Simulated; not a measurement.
# S on Pt(111): change of the work function, part 3 of 4

Aim: the work function of Pt(111) at several coverages of S (fcc site), and the dipole that each adsorbate carries.

Plane-wave DFT, PBE, built-in PAW (set soft_1); PAW set soft_1.

So far, work function, upper face (eV): step 2 (the clean slab) 5.70; step 3 (37 atoms, coverage 0.111 ML, cell 3x3) 5.40.

**4. Adsorbate added, k-mesh 6×6×1, coverage 0.25 ML**

System of this step: Pt16S (S/Pt(111)). The cell holds 17 atoms: 16 Pt and 1 S. Its edges and angles: a = 5.544 Å, b = 5.544 Å, c = 26.802 Å, α = 90.0°, β = 90.0°, γ = 60.0°. Vacuum lies along c.

Another coverage, to see how the dipoles act on each other as their distance changes.

Input file input.yaml:

```yaml
crystal:
  lattice:
    - [5.5437171645, 1.0e-10, 0.0]
    - [2.7718585822, 4.8009998959, 0.0]
    - [0.0, 0.0, 26.8024735154]
  atoms:
    - { symbol: Pt, position: [0.0, 0.0, 0.3357899037] }
    - { symbol: Pt, position: [0.1666666667, 0.1666666667, 0.4202303586] }
    - { symbol: Pt, position: [0.3333333333, 0.3333333333, 0.5062851027] }
    - { symbol: Pt, position: [0.0, 0.0, 0.5934120285] }
    - { symbol: Pt, position: [0.0, 0.5, 0.3357899037] }
    - { symbol: Pt, position: [0.1666666667, 0.6666666667, 0.4202303586] }
    - { symbol: Pt, position: [0.3333333333, 0.8333333333, 0.5062851027] }
    - { symbol: Pt, position: [0.0, 0.5, 0.5934120285] }
    - { symbol: Pt, position: [0.5, 0.0, 0.3357899037] }
    - { symbol: Pt, position: [0.6666666667, 0.1666666667, 0.4202303586] }
    - { symbol: Pt, position: [0.8333333333, 0.3333333333, 0.5062851027] }
    - { symbol: Pt, position: [0.5, 0.0, 0.5934120285] }
    - { symbol: Pt, position: [0.5, 0.5, 0.3357899037] }
    - { symbol: Pt, position: [0.6666666667, 0.6666666667, 0.4202303586] }
    - { symbol: Pt, position: [0.8333333333, 0.8333333333, 0.5062851027] }
    - { symbol: Pt, position: [0.5, 0.5, 0.5934120285] }
    - { symbol: S, position: [0.1666666667, 0.1666666667, 0.6642100963] }
kpoints:
  mp_grid: { grid: [6, 6, 1] }
hamiltonian:
  xc: pbe
  pseudopotentials: { kind: paw, paw: { folder: soft_1 } }
scf:
  occupations: { method: fermi_dirac, width: 0.1 }
  convergence: { dr2_threshold: 1.0e-08 }
efield:
  axis: 3
  dipole_correction: true
  ramp_position: 0.97
  ramp_width: 0.06
relax:
  f_tol: 0.02
  max_steps: 60
  constraints: [{ sites: [0, 1, 4, 5, 8, 9, 12, 13] }]
output:
  dos: { projected: true, e_range: [-8, 4] }
  write_potential: true
  write_density: true
  volumetric_format: npy
  elf: true
```

Started as:

```sh
$ dft run input.yaml --threads 4 --pin off --max-ram 16384MiB --backend cpu --events-out ev --progress --plain --runs-dir out
```

Numbers of over 12 decimals in the logs are rounded to 6 here.

The log of the run:

```text
[...]
Crystal: 17 atoms, lattice volume = 713.358 Å³
Basis set: ecut = 420 eV, 13997 PW (Γ), exchange–correlation on 80×80×360 points (8 copies of the dense FFT grid, shifted against one another)
Bands: 177, of which v1, the nominal top of the filled ones, is band 147 counted from 1 (146 counted from 0)
Symmetry: 6 space group operations
[...]
k-points: 7 of 36 (time reversal used)
[...]
SCF iter   1: F=—  HF=-201300.159476 eV  |F-HF|=—  |Δ(HF+E_count)|=         —  Δρ=5.42e-2  dr2=2.69e1  ethr=3.10e-3  p=-0.000 e·Å  D=-2.63e-8 V/Å  ΔV_dip=0.00 eV  dr2_dipole=9.01e-2  V_vac-E_F(+/−)=4.65/4.65 eV  ⟨swp⟩=7.3  Hψ=5195  notcnv=0  defer=41
[...]
SCF iter  15: F=-201294.297930 eV  HF=-201294.297930 eV  |F-HF|=3.73e-9  |Δ(HF+E_count)|=   4.45e-8  Δρ=3.82e-7  dr2=2.15e-9  ethr=3.40e-12  p=0.062 e·Å  D=1.58e-2 V/Å  ΔV_dip=-0.42 eV  dr2_dipole=1.08e-12  V_vac-E_F(+/−)=5.27/5.69 eV  ⟨swp⟩=16.0  Hψ=9172  notcnv=0
SCF 1 converged in 15 iterations: F = -201294.297930 eV  dr2 = 2.15e-9
[...]
relax step   1: F+E_penalty+E_count = -201294.29793008 eV  Δ(F+E_penalty+E_count) = +0.000e0 eV  max|allowed force component| = 2.657e0 eV/Å  Δτ_max = 0.0000 Å  (15 SCF iters, accepted)
[...]
SCF iter  12: F=-201294.809252 eV  HF=-201294.809252 eV  |F-HF|=8.67e-9  |Δ(HF+E_count)|=   2.24e-8  Δρ=6.25e-7  dr2=7.06e-9  ethr=3.40e-12  p=0.087 e·Å  D=2.22e-2 V/Å  ΔV_dip=-0.59 eV  dr2_dipole=1.26e-10  V_vac-E_F(+/−)=5.10/5.69 eV  ⟨swp⟩=15.9  Hψ=8814  notcnv=0
SCF 2 converged in 12 iterations: F = -201294.809252 eV  dr2 = 7.06e-9
[...]
relax step   2: F+E_penalty+E_count = -201294.80925176 eV  Δ(F+E_penalty+E_count) = -5.113e-1 eV  max|allowed force component| = 1.080e0 eV/Å  Δτ_max = 0.1996 Å  (12 SCF iters, accepted)
SCF iter   1: F=—  HF=-201294.894439 eV  |F-HF|=—  |Δ(HF+E_count)|=         —  Δρ=3.27e-3  dr2=1.09e-1  ethr=6.01e-4  p=0.087 e·Å  D=2.22e-2 V/Å  ΔV_dip=-0.59 eV  dr2_dipole=2.54e-2  V_vac-E_F(+/−)=5.09/5.69 eV  ⟨swp⟩=4.6  Hψ=2759  notcnv=0  defer=90
[...]
SCF iter  11: F=-201294.884589 eV  HF=-201294.884589 eV  |F-HF|=7.33e-9  |Δ(HF+E_count)|=   2.10e-8  Δρ=4.81e-7  dr2=6.90e-9  ethr=3.40e-12  p=0.099 e·Å  D=2.51e-2 V/Å  ΔV_dip=-0.67 eV  dr2_dipole=5.06e-10  V_vac-E_F(+/−)=5.01/5.68 eV  ⟨swp⟩=15.1  Hψ=8759  notcnv=0
SCF 3 converged in 11 iterations: F = -201294.884589 eV  dr2 = 6.90e-9
relax step   3: F+E_penalty+E_count = -201294.88458910 eV  Δ(F+E_penalty+E_count) = -7.534e-2 eV  max|allowed force component| = 5.549e-1 eV/Å  Δτ_max = 0.0656 Å  (11 SCF iters, accepted)
[...]
relax step   4: F+E_penalty+E_count = -201294.89761514 eV  Δ(F+E_penalty+E_count) = -1.303e-2 eV  max|allowed force component| = 2.843e-2 eV/Å  Δτ_max = 0.0275 Å  (10 SCF iters, accepted)
SCF iter   1: F=—  HF=-201294.897277 eV  |F-HF|=—  |Δ(HF+E_count)|=         —  Δρ=1.61e-4  dr2=1.22e-4  ethr=3.26e-7  p=0.097 e·Å  D=2.47e-2 V/Å  ΔV_dip=-0.66 eV  dr2_dipole=1.54e-5  V_vac-E_F(+/−)=5.02/5.68 eV  ⟨swp⟩=3.0  Hψ=2441  notcnv=0
[...]
SCF iter   8: F=-201294.897675 eV  HF=-201294.897675 eV  |F-HF|=2.94e-9  |Δ(HF+E_count)|=   8.09e-9  Δρ=2.73e-7  dr2=1.16e-9  ethr=3.40e-12  p=0.097 e·Å  D=2.47e-2 V/Å  ΔV_dip=-0.66 eV  dr2_dipole=8.74e-11  V_vac-E_F(+/−)=5.02/5.68 eV  ⟨swp⟩=11.4  Hψ=7915  notcnv=0
SCF 5 converged in 8 iterations: F = -201294.897675 eV  dr2 = 1.16e-9
relax step   5: F+E_penalty+E_count = -201294.89767477 eV  Δ(F+E_penalty+E_count) = -5.963e-5 eV  max|allowed force component| = 3.920e-3 eV/Å  Δτ_max = 0.0045 Å  (8 SCF iters, accepted)
[...]
SCF converged after 8 iterations
Free energy (F): -201294.897675 eV
[...]
Internal energy: -201294.076902 eV  (E = F + TS)
E sigma→0 (E₀):  -201294.487289 eV
Entropy (-TS):   -0.820772 eV (-48.281 meV/atom)
Fermi energy:    4.679177 eV
Dipole field:    D = 0.024664 V/Å  (p = 0.097234 e·Å, saw-weighted, corrected)
Work function:   Φ+ = 5.0233 eV   Φ− = 5.6844 eV
[...]
--- Forces (eV/Å), atoms counted from 1 ---
  atom   1  Pt     0.00349748     0.00201927    -0.45654349
  atom   2  Pt     0.00000000     0.00000000     0.52479875
  atom   3  Pt     0.00151710     0.00087590    -0.00352782
  atom   4  Pt     0.00125831     0.00072649     0.00341037
  atom   5  Pt     0.00000000    -0.00403855    -0.45654349
  atom   6  Pt    -0.07490178     0.04324456     0.51509171
  atom   7  Pt     0.00000000    -0.00175180    -0.00352782
  atom   8  Pt     0.00000000    -0.00145298     0.00341037
  atom   9  Pt    -0.00349748     0.00201927    -0.45654349
  atom  10  Pt     0.00000000    -0.08648913     0.51509171
  atom  11  Pt    -0.00151710     0.00087590    -0.00352782
  atom  12  Pt    -0.00125831     0.00072649     0.00341037
  atom  13  Pt     0.00000000     0.00000000    -0.69924337
  atom  14  Pt     0.07490178     0.04324456     0.51509171
  atom  15  Pt     0.00000000     0.00000000    -0.00391961
  atom  16  Pt     0.00000000     0.00000000     0.00131066
  atom  17  S     -0.00000000     0.00000000     0.00176370
  max |Σ_I F_I| component: 2.43e-6 eV/Å
--- Band table (eV; the first three rows and the last of 7) ---
  k-point 0: bands = [... 143 lower, 4.8843, 4.9171, 4.9171, 5.0052, 5.0052, 5.0360, 5.2714, 5.2853, ... 26 higher]
  k-point 1: bands = [... 143 lower, 4.6255, 4.7100, 4.7504, 4.7649, 4.9156, 4.9224, 4.9868, 5.1067, ... 26 higher]
  k-point 2: bands = [... 143 lower, 4.2455, 4.4301, 4.5622, 4.5813, 4.6867, 4.6951, 4.9216, 4.9625, ... 26 higher]
  k-point 6: bands = [... 143 lower, 4.2182, 4.2591, 4.2728, 4.2737, 4.3090, 4.3198, 4.3524, 4.4091, ... 26 higher]
--- Relaxed structure (5 steps of the walk, 5 accepted, 0 SCFs on fresh bases) ---
  F+E_penalty+E_count = -201294.89767477 eV   max|allowed force component| = 3.920e-3 eV/Å
  atoms:
[...]
- { symbol: Pt, position: [0.166667, 0.166667, 0.4202303586] }
    - { symbol: Pt, position: [0.332801, 0.332801, 0.506138] }
    - { symbol: Pt, position: [-0.00537316, -0.00537316, 0.596985] }
    - { symbol: Pt, position: [0.0, 0.5, 0.335790] }
    - { symbol: Pt, position: [0.166667, 0.666667, 0.4202303586] }
    - { symbol: Pt, position: [0.332801, 0.834397, 0.506138] }
    - { symbol: Pt, position: [-0.00537316, 0.510746, 0.596985] }
    - { symbol: Pt, position: [0.500000, -1.795949010166454e-17, 0.335790] }
    - { symbol: Pt, position: [0.666667, 0.166667, 0.4202303586] }
    - { symbol: Pt, position: [0.834397, 0.332801, 0.506138] }
    - { symbol: Pt, position: [0.510746, -0.00537316, 0.596985] }
    - { symbol: Pt, position: [0.500000, 0.5, 0.335790] }
    - { symbol: Pt, position: [0.666667, 0.666667, 0.4202303586] }
    - { symbol: Pt, position: [0.833333, 0.833333, 0.510481] }
    - { symbol: Pt, position: [0.500000, 0.5, 0.591072] }
    - { symbol: S, position: [0.166667, 0.166667, 0.655174] }
```

Wall time 2.6 min (4 threads of Arm Neoverse V1, shared host); peak memory 3 GiB; 10 min of CPU time.

Step by step:

```
step  energy less that of the first step (eV)  largest force component (eV/Å)
   1                                   0.0000                          2.6569
   2                                  -0.5113                          1.0798
   3                                  -0.5867                          0.5549
   4                                  -0.5997                          0.0284
   5                                  -0.5997                          0.0039
```

Forces are held to the 6 operations that the run works with; a distortion that breaks them can't arise in this run.

The atoms that moved most (Å):

| atom | dx | dy | dz | length |
| --- | --- | --- | --- | --- |
| S17 | 0.000 | 0.000 | -0.242 | 0.242 |
| Pt15 | 0.000 | 0.000 | 0.112 | 0.112 |
| Pt4 | -0.045 | -0.026 | 0.096 | 0.109 |
| Pt12 | 0.045 | -0.026 | 0.096 | 0.109 |
| Pt8 | 0.000 | 0.052 | 0.096 | 0.109 |
| Pt16 | 0.000 | 0.000 | -0.063 | 0.063 |
| Pt11 | 0.004 | -0.003 | -0.004 | 0.006 |
| Pt7 | 0.000 | 0.005 | -0.004 | 0.006 |

Final coordinates:

```xyz
17
Lattice="5.5437 0.0000 0.0000 2.7719 4.8010 0.0000 0.0000 0.0000 26.8025" Properties=species:S:1:pos:R:3
Pt    0.0000    0.0000    9.0000
Pt    1.3859    0.8002   11.2632
Pt    2.7674    1.5978   13.5657
Pt   -0.0447   -0.0258   16.0007
Pt    1.3859    2.4005    9.0000
Pt    2.7719    3.2007   11.2632
Pt    4.1578    4.0059   13.5657
Pt    1.3859    2.4521   16.0007
Pt    2.7719    0.0000    9.0000
Pt    4.1578    0.8002   11.2632
Pt    5.5481    1.5978   13.5657
Pt    2.8165   -0.0258   16.0007
Pt    4.1578    2.4005    9.0000
Pt    5.5437    3.2007   11.2632
Pt    6.9296    4.0008   13.6821
Pt    4.1578    2.4005   15.8422
S     1.3859    0.8002   17.5603
```

Numbers from this step:

```yaml
energy_at_zero_smearing: -201294.4873 eV
work_function_upper_face: 5.023 eV
work_function_lower_face: 5.684 eV
dipole_along_the_normal: 0.09723 e·Å
step_between_the_vacuum_levels: -0.6611 eV
```

The density of states has structure finer than the step of the table below, so its rows give means over 0.25 eV, whole bins alone (the curve runs from -8 to 1.98 eV). Peaks (eV: height): -4.750: 43.6, -3.310: 48.8, -3.010: 49.0, -2.320: 48.6, -2.020: 48.1, -0.450: 52.0, 0.030: 46.6.

Table of density of states by energy, zero at the Fermi level; means over each step:

energy (eV), density of states (states/eV a cell) and a bar:
```
    -7.75        2.2 
    -7.50        3.4 #
    -7.25        3.4 #
    -7.00        7.6 #####
    -6.75        9.5 #######
    -6.50       14.4 ###########
    -6.25       18.5 ###############
    -6.00       18.7 ###############
    -5.75       23.5 ###################
    -5.50       20.6 #################
    -5.25       21.2 #################
    -5.00       15.5 ############
    -4.75       24.8 #####################
    -4.50       17.2 ##############
    -4.25       23.4 ###################
    -4.00       25.0 #####################
    -3.75       25.3 #####################
    -3.50       27.8 #######################
    -3.25       33.7 #############################
    -3.00       35.1 ##############################
    -2.75       22.6 ###################
    -2.50       20.5 #################
    -2.25       27.2 #######################
    -2.00       28.3 ########################
    -1.75       21.7 ##################
    -1.50       24.5 ####################
    -1.25       25.7 #####################
    -1.00       23.6 ####################
    -0.75       20.8 #################
    -0.50       24.2 ####################
    -0.25       27.8 #######################
     0.00       27.1 #######################
     0.25       19.4 ################
     0.50       11.1 ########
     0.75        5.7 ###
     1.00        5.2 ###
     1.25        3.6 #
     1.50        4.5 ##
     1.75        7.0 ####
```

Projected DOS per atom over height of the atomic layer and energy from the Fermi level. Layers: Pt4 Pt4 Pt4 Pt4 S from below.

Ten even steps from '0' (0.10 states/eV) to '9' (2.53 states/eV), each cell a mean:
```
00001
00000
10001
22333
67641
75540
65451
64561
63551
54461
74451
97771
56661
35752
44543
24352
46532
36534
14434
01122
00000
00000
```
Columns: height of the atomic layer (Å) from 9 to 17.6 (not evenly spaced); rows upwards: energy from the Fermi level (eV) from -7.96 to 1.95.

Valence density in the ca plane at fractional y = 0.167, with atoms of Pt and S within 0.2 Å of it. It is the smooth field of the valence electrons, not physical close to the nuclei.

Ten steps, logarithmic in the rise over the least value, from '0' (0 e/Å³) to '9' (11 e/Å³), each cell a mean:
```
66432233322356543245653322100000000000000000
66432233322356543345653211000000000000000000
44333466532345432234443110000000000000000000
33324689853233322223332100000000000000000000
22224799963222221122221100000000000000000000
33224799863222221122322100000000000000000000
44333578643334332233432100000000000000000000
55432344432345542235553210000000000000000000
66532233322356643345653221100000000000000000
55432344432355542234544333210000000000000000
43333578743334332223334454421000000000000000
22224799863223221122234544531000000000000000
22224799963222221112234434531000000000000000
33334689853233322122334555431000000000000000
44433466532344432234444444310000000000000000
```
Columns run along c (16.0 Å, from fractional 0.33 to 0.92 of the cell), rows up along a (5.5 Å). Atoms in or near the plane, at fractional coordinates: Pt at (0.42, 0.17), Pt at (0.42, 0.67), S at (0.66, 0.17).

Electrostatic potential energy in the ca plane at fractional y = 0.167, with atoms of Pt and S within 0.2 Å of it. With pseudopotentials it is smooth inside the atoms' cores, unlike the true potential.

Ten even steps from '0' (-49 eV) to '9' (10 eV), each cell a mean:
```
44689988899853478975458899999999999999999999
44689988899853478975458999999999999999999999
66888743589876789987678999999999999999999999
88997300158988899998889999999999999999999999
99996100038999999999999999999999999999999999
99997100048999999999899999999999999999999999
77898511378987889988789999999999999999999999
55789877789865589986568999999999999999999999
33689988999853478975458999999999999999999999
55789876789864579986568888999999999999999999
88898511368887889998887534799999999999999999
99997100048999999999886222489999999999999999
99996100038999999999985132389999999999999999
88897300158988899998886322589999999999999999
66888743589876789987678766899999999999999999
```
Columns run along c (16.0 Å, from fractional 0.33 to 0.92 of the cell; values clipped at the 3rd and 97th percentile), rows up along a (5.5 Å). Atoms in or near the plane, at fractional coordinates: Pt at (0.42, 0.17), Pt at (0.42, 0.67), S at (0.66, 0.17).

ELF in the ca plane at fractional y = 0.167, with atoms of Pt and S within 0.2 Å of it. It is the smooth field of the valence electrons, not physical close to the nuclei.

Values, 8 rows by 16 columns, each cell a mean:
```
0.40 0.24 0.26 0.23 0.37 0.33 0.27 0.39 0.35 0.40 0.18 0.02 0.00 0.00 0.00 0.00
0.29 0.26 0.46 0.32 0.28 0.27 0.22 0.30 0.23 0.06 0.01 0.00 0.00 0.00 0.00 0.00
0.26 0.30 0.57 0.39 0.25 0.20 0.16 0.28 0.19 0.03 0.00 0.00 0.00 0.00 0.00 0.00
0.29 0.27 0.47 0.32 0.27 0.26 0.22 0.30 0.22 0.06 0.01 0.00 0.00 0.00 0.00 0.00
0.40 0.24 0.26 0.23 0.37 0.33 0.27 0.39 0.34 0.38 0.17 0.02 0.00 0.00 0.00 0.00
0.29 0.26 0.45 0.32 0.28 0.27 0.21 0.28 0.63 0.81 0.58 0.08 0.00 0.00 0.00 0.00
0.26 0.30 0.57 0.39 0.25 0.20 0.14 0.27 0.38 0.63 0.75 0.13 0.00 0.00 0.00 0.00
0.29 0.27 0.47 0.33 0.27 0.25 0.20 0.28 0.62 0.81 0.60 0.08 0.00 0.00 0.00 0.00
```
Columns run along c (16.0 Å, from fractional 0.33 to 0.92 of the cell), rows up along a (5.5 Å). Atoms in or near the plane, at fractional coordinates: Pt at (0.42, 0.17), Pt at (0.42, 0.67), S at (0.66, 0.17).

The relaxation took 5 steps and lowered the energy by 0.60 eV; the largest force on the free atoms ends at 0.0039 eV/Å.

By hand: a sheet of dipoles makes a step −p/(ε₀A) in the electron's potential. With e/ε₀ = 180.95 V·Å, p = 0.09723 e·Å and A = 26.62 Å², that is −180.95 × (0.09723) / 26.62 = -0.661 eV, and the two vacuum levels of the run differ by -0.661 eV.

The covered face has 5.02 eV, -0.68 eV against the clean one; the bare back face has moved by +0.01 eV, a measure of how thin the slab is.

**5. Adsorbate added, k-mesh 6×6×1, coverage 0.5 ML**

System of this step: Pt8S (S/Pt(111)). The cell holds 18 atoms: 16 Pt and 2 S. Cell: a = 5.544 Å, b = 5.544 Å, c = 26.802 Å, α = 90.0°, β = 90.0°, γ = 60.0°. Vacuum lies along c.

Another coverage, to see how the dipoles act on each other as their distance changes.

input.yaml: that of step 4 with these lines changed.

```diff
@@ -23,2 +23,3 @@
     - { symbol: S, position: [0.1666666667, 0.1666666667, 0.6642100963] }
+    - { symbol: S, position: [0.6666666667, 0.1666666667, 0.6642100963] }
 kpoints:
```

The log of the run:

```text
[...]
Crystal: 18 atoms, lattice volume = 713.358 Å³
Basis set: ecut = 420 eV, 13997 PW (Γ), exchange–correlation on 80×80×360 points (8 copies of the dense FFT grid, shifted against one another)
Bands: 180, of which v1, the nominal top of the filled ones, is band 150 counted from 1 (149 counted from 0)
Symmetry: 4 space group operations
[...]
- { symbol: Pt, position: [-0.0033234, 0.506647, 0.593379] }
[...]
- { symbol: Pt, position: [0.5, 0.5, 0.3357899037] }
    - { symbol: Pt, position: [0.666667, 0.6666666667, 0.420230] }
    - { symbol: Pt, position: [0.834552, 0.830896, 0.509557] }
    - { symbol: Pt, position: [0.496677, 0.506647, 0.593379] }
    - { symbol: S, position: [0.149467, 0.201065, 0.658094] }
    - { symbol: S, position: [0.649467, 0.201065, 0.658094] }
[key lines of the parts left out:]
SCF converged after 9 iterations
Free energy (F): -202196.982291 eV
Fermi energy:    5.134786 eV
Dipole field:    D = 0.037910 V/Å  (p = 0.149450 e·Å, saw-weighted, corrected)
Work function:   Φ+ = 4.6804 eV   Φ− = 5.6965 eV
```

Elapsed: 6.5 min, on 4 threads; peak memory 3.5 GiB; 25 min of CPU time.

Relaxation path:

| step | energy less that of the first step (eV) | largest force component (eV/Å) |
| --- | --- | --- |
| 1 | 0.0000 | 1.4452 |
| 2 | -0.4395 | 1.1868 |
| 3 | -0.5288 | 0.9001 |
| 4 | -0.4850 | 0.3673 |
| 5 | -0.6093 | 0.0294 |
| 6 | -0.6098 | 0.0113 |

Relaxation step 4 was tried and not accepted.

The run keeps the 4 symmetry operations that it works with, so distortions that break them were not tested.

The atoms that moved most (Å):

```
atom     dx      dy      dz  length
 S17  0.000   0.165  -0.164   0.233
 S18  0.000   0.165  -0.164   0.233
 Pt4  0.000  -0.064   0.132   0.146
Pt12  0.000  -0.064   0.132   0.146
 Pt7  0.000  -0.012   0.088   0.088
Pt15  0.000  -0.012   0.088   0.088
 Pt8  0.000   0.032  -0.001   0.032
Pt16  0.000   0.032  -0.001   0.032
```

Final coordinates:

```
Pt S
1.0
     5.54372    0.00000    0.00000
     2.77186    4.80100    0.00000
     0.00000    0.00000   26.80247
Pt S
16 2
Cartesian
  0.0000 0.0000 9.0000
  1.3859 0.8002 11.2632
  2.7719 1.5812 13.5461
  0.0000 -0.0643 16.0365
  1.3859 2.4005 9.0000
  2.7719 3.2007 11.2632
  4.1578 3.9891 13.6574
  1.3859 2.4324 15.9040
  2.7719 0.0000 9.0000
  4.1578 0.8002 11.2632
  5.5437 1.5812 13.5461
  2.7719 -0.0643 16.0365
  4.1578 2.4005 9.0000
  5.5437 3.2007 11.2632
  6.9296 3.9891 13.6574
  4.1578 2.4324 15.9040
  1.3859 0.9653 17.6385
  4.1578 0.9653 17.6385
```

The relaxation took 6 steps and lowered the energy by 0.61 eV; the largest force on the free atoms ends at 0.011 eV/Å.

The covered face has 4.68 eV, -1.02 eV against the clean one; the bare back face has moved by +0.02 eV, a measure of how thin the slab is.

(Continued in part 4 of 4.)

[Logs are printed without paths, hosts, clocks, repeated set-up lines and the standing remarks that a program may print on its own settings, such as how far it seeks lower states.]

[Hosts, paths, dates, database ids (printed as entryN), source tags and the programs' standing remarks are cut or masked in the printed files.]

[Maps of the electrostatic potential energy from the program leave out the sawtooth potential of an applied field or a dipole correction, so their vacuum need not be flat; planar profiles and work functions include it.]

[The density of states shown here was stored with 400 of the rows of the run's finer table, so its peaks can read low, often by over a quarter, or be missed, and its means over a window can be off by a tenth or more.]
